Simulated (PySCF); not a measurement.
H5Si2 (SMILES [SiH2-][SiH3]), charge -1, singlet, at a GFN2-xTB geometry (in this run its highest filled SCF level lies above zero, so its values depend strongly on the basis, on diffuse functions most of all); B3LYP/6-31G (PySCF).

Input for PySCF:
```python
from pyscf import gto, scf, dft

mol = gto.M(
    atom='''
Si   -0.00976104    0.20719031    1.16555194
Si    0.00760232   -0.11378507   -1.03666789
H    -1.12804607   -0.64901443    1.68722910
H     1.12824422   -0.61446770    1.69998357
H     0.03093376   -1.29399949   -1.96731720
H    -1.16363399    0.60709433   -1.61871141
H     1.16272413    0.64271389   -1.60556086
''',
    basis='6-31g',
    charge=-1,
    verbose=4,
)

mf = dft.RKS(mol)
mf.xc = 'b3lyp'
mf.kernel()
mo_i, mo_e, stable_i, stable_e = mf.stability(internal=True, external=True, return_status=True, nroots=6, tol=1e-6)
print('internally stable:', stable_i, ' externally stable:', stable_e)
if not stable_e:
    umf = mf.to_uhf() if not hasattr(mf, 'xc') else mf.to_uks()
    umf.scf_summary = {}
    umf.kernel(umf.make_rdm1(mo_e, umf.mo_occ))
```

Output, abridged:

```
PySCF version 2.14.0

[INPUT] verbose = 4
[INPUT] num. atoms = 7
[INPUT] num. electrons = 34
[INPUT] charge = -1
[INPUT] spin (= nelec alpha-beta = 2S) = 0
[INPUT] symmetry False subgroup None
[INPUT] Mole.unit = angstrom
[INPUT] Symbol           X                Y                Z      unit          X                Y                Z       unit  Magmom
[INPUT]  1 Si    -0.009761040000   0.207190310000   1.165551940000 AA   -0.018445692291   0.391532941564   2.202573950555 Bohr   0.0
[INPUT]  2 Si     0.007602320000  -0.113785070000  -1.036667890000 AA    0.014366302711  -0.215022619364  -1.959018394231 Bohr   0.0
[INPUT]  3 H     -1.128046070000  -0.649014430000   1.687229100000 AA   -2.131698128192  -1.226459523591   3.188400908396 Bohr   0.0
[INPUT]  4 H      1.128244220000  -0.614467700000   1.699983570000 AA    2.132072577424  -1.161175665391   3.212503363560 Bohr   0.0
[INPUT]  5 H      0.030933760000  -1.293999490000  -1.967317200000 AA    0.058456334403  -2.445304641427  -3.717690708146 Bohr   0.0
[INPUT]  6 H     -1.163633990000   0.607094330000  -1.618711410000 AA   -2.198949550335   1.147242015476  -3.058921239609 Bohr   0.0
[INPUT]  7 H      1.162724130000   0.642713890000  -1.605560860000 AA    2.197230164123   1.214553228554  -3.034070301721 Bohr   0.0

nuclear repulsion = 85.0154063166094
number of shells = 24
number of NR pGTOs = 112
number of NR cGTOs = 36
basis = 6-31g
ecp = {}

******** <class 'pyscf.dft.rks.RKS'> ********
method = RKS
initial guess = minao
damping factor = 0
level_shift factor = 0
DIIS = <class 'pyscf.scf.diis.CDIIS'>
diis_start_cycle = 1
diis_space = 8
diis_damp = 0
SCF conv_tol = 1e-09
SCF conv_tol_grad = None
SCF max_cycles = 50
direct_scf = True
direct_scf_tol = 1e-13
XC library pyscf.dft.libxc version 7.1.2
    S. Lehtola, C. Steigemann, M. J. T. Oliveira, and M. A. L. Marques,  SoftwareX 7, 1–5 (2018)
XC functionals = b3lyp
    P. J. Stephens, F. J. Devlin, C. F. Chabalowski, and M. J. Frisch,  J. Phys. Chem. 98, 11623 (1994)
radial grids:
    Treutler-Ahlrichs [JCP 102, 346 (1995); DOI:10.1063/1.469408] (M4) radial grids

becke partition: Becke, JCP 88, 2547 (1988); DOI:10.1063/1.454033
pruning grids: <function nwchem_prune>
grids dens level: 3
symmetrized grids: False
atomic radii adjust function: <function treutler_atomic_radii_adjust>
small_rho_cutoff = 0
Set gradient conv threshold to 3.16228e-05
Initial guess from minao.
tot grids = 87400
init E= -581.731258861319
cycle= 1 E= -581.909480931341  delta_E= -0.178  |g|= 0.185  |ddm|= 2.19
cycle= 2 E= -581.915730038022  delta_E= -0.00625  |g|= 0.159  |ddm|= 0.871
cycle= 3 E= -581.928801117743  delta_E= -0.0131  |g|= 0.0193  |ddm|= 0.445
cycle= 4 E= -581.928984788379  delta_E= -0.000184  |g|= 0.00587  |ddm|= 0.0646
cycle= 5 E= -581.929002381721  delta_E= -1.76e-05  |g|= 0.000978  |ddm|= 0.0161
cycle= 6 E= -581.929002829577  delta_E= -4.48e-07  |g|= 0.00011  |ddm|= 0.00215
cycle= 7 E= -581.92900283638  delta_E= -6.8e-09  |g|= 2.41e-05  |ddm|= 0.000499
cycle= 8 E= -581.929002836721  delta_E= -3.41e-10  |g|= 8.83e-07  |ddm|= 8.05e-05
Extra cycle  E= -581.929002836722  delta_E= -6.82e-13  |g|= 4.43e-07  |ddm|= 7.9e-06
converged SCF energy = -581.929002836722
rhf_internal: lowest eigs of H = [0.70000395 0.73227112 0.88230795 0.97425779 0.9976416  1.13709274]
<class 'pyscf.dft.rks.RKS'> wavefunction is stable in the internal stability analysis
rhf_real2complex: lowest eigs of H = [0.14614026 0.16624928 0.20024314 0.20691167 0.23497734 0.26028952]
<class 'pyscf.dft.rks.RKS'> wavefunction is stable in the real -> complex stability analysis
rhf_external: lowest eigs of H = [0.11124095 0.14365432 0.18159203 0.18224955 0.21225198 0.22608255]
<class 'pyscf.dft.rks.RKS'> wavefunction is stable in the RHF/RKS -> UHF/UKS stability analysis
internally stable: True  externally stable: True
```
